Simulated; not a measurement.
A thermal frame of SiC (zinc blende; 3C polytype), cell Si32C32, with the crystal as the starting point [in the run: it stayed crystalline; mean temperature 293 K (target 300 K); density 3.20 g/cm³], from MD with r2SCAN at 300 K. Computed with r2SCAN (plane waves, PAW).

plane-wave cutoff: 500 eV
k-points: Γ only
Fermi-Dirac width: 0.026 eV
spin: not polarised; no spin-orbit coupling

A check of the k-sampling: on the last frame of the same run a denser mesh moved the r2SCAN forces by 0.028 eV/Å rms, the static pressure by -0.18 GPa and the free energy by -61 meV/atom.

```
CELL_PARAMETERS angstrom
      8.72763     0.00000     0.00000
      0.00000     8.72763     0.00000
      0.00000     0.00000     8.72763
ATOMIC_POSITIONS crystal
  C  0.13123 0.11531 0.38271
  C  0.13059 0.36354 0.12996
  C  0.37502 0.11191 0.13029
  C  0.38153 0.35916 0.38601
  Si 0.99983 0.99605 0.00244
  Si 0.00276 0.24236 0.25813
  Si 0.25074 0.99194 0.26120
  Si 0.25494 0.24347 0.00922
  C  0.12885 0.11046 0.88084
  C  0.13298 0.36428 0.63863
  C  0.37400 0.10914 0.63386
  C  0.37680 0.35966 0.88064
  Si 0.99972 0.99188 0.51212
  Si 0.01000 0.24120 0.75848
  Si 0.25002 0.98408 0.76395
  Si 0.24885 0.24327 0.50135
  C  0.12227 0.61363 0.37377
  C  0.12364 0.87053 0.13529
  C  0.37705 0.61488 0.12131
  C  0.38116 0.85885 0.37798
  Si 0.99991 0.48825 0.00597
  Si 0.00711 0.73952 0.25305
  Si 0.25368 0.48828 0.25196
  Si 0.24751 0.74322 0.00945
  C  0.12612 0.61758 0.88045
  C  0.13107 0.87068 0.63052
  C  0.37436 0.61557 0.63014
  C  0.37777 0.86546 0.88973
  Si 0.01407 0.49273 0.50195
  Si 0.01025 0.74724 0.75199
  Si 0.25638 0.48668 0.76117
  Si 0.25843 0.73604 0.50386
  C  0.62477 0.11276 0.38166
  C  0.63106 0.36388 0.13403
  C  0.87120 0.11232 0.13034
  C  0.88327 0.36342 0.38635
  Si 0.50456 0.98872 0.01262
  Si 0.50668 0.24101 0.25619
  Si 0.74935 0.98670 0.25507
  Si 0.75248 0.23566 0.00386
  C  0.62867 0.11065 0.88144
  C  0.62758 0.36673 0.63396
  C  0.87410 0.11708 0.63196
  C  0.88141 0.36260 0.88444
  Si 0.49169 0.99377 0.50363
  Si 0.50410 0.23545 0.75740
  Si 0.75376 0.98635 0.74766
  Si 0.75234 0.24075 0.50959
  C  0.62849 0.60499 0.38364
  C  0.63301 0.85666 0.12612
  C  0.88292 0.61311 0.12702
  C  0.87263 0.86571 0.37904
  Si 0.51134 0.49895 0.00116
  Si 0.50862 0.73397 0.25490
  Si 0.75700 0.49397 0.25418
  Si 0.75844 0.74389 0.99453
  C  0.63042 0.60710 0.87296
  C  0.62233 0.87274 0.62004
  C  0.88540 0.62066 0.61825
  C  0.87874 0.86744 0.86820
  Si 0.49975 0.48601 0.50960
  Si 0.50023 0.74790 0.75595
  Si 0.75415 0.48676 0.75026
  Si 0.74980 0.74651 0.50135
```

Q: Give the forces on atoms 1, 3, 4, 5, 7, 8, 15, 17, 29, 32, 37, 41, 51, 52, 60, 62 (eV/Å), the static pressure (no kinetic part), the Kohn-Sham gap at the supercell's Γ point.

A: 
```
atom              Fx Fy Fz
----  --------------------
C1      -1.362 0.110 0.059
C3       0.730 0.709 0.859
C4     -0.792 1.190 -1.103
Si5    -0.186 -0.879 0.680
Si7    0.560 -0.681 -0.864
Si8   -0.039 -1.354 -0.632
Si15    1.134 1.096 -1.011
C17      2.608 0.230 0.363
Si29   -1.904 -0.710 1.227
Si32   -1.354 0.739 -0.306
Si37  -0.136 -0.019 -0.790
C41    0.008 -0.153 -0.143
C51     -0.786 1.029 0.141
C52      1.272 0.178 0.018
C60     0.335 -0.079 1.246
Si62   0.359 -1.081 -0.481
```
* **static pressure (no kinetic part)**: -0.27 GPa
* **Kohn-Sham gap at the supercell's Γ point**: 1.41 eV
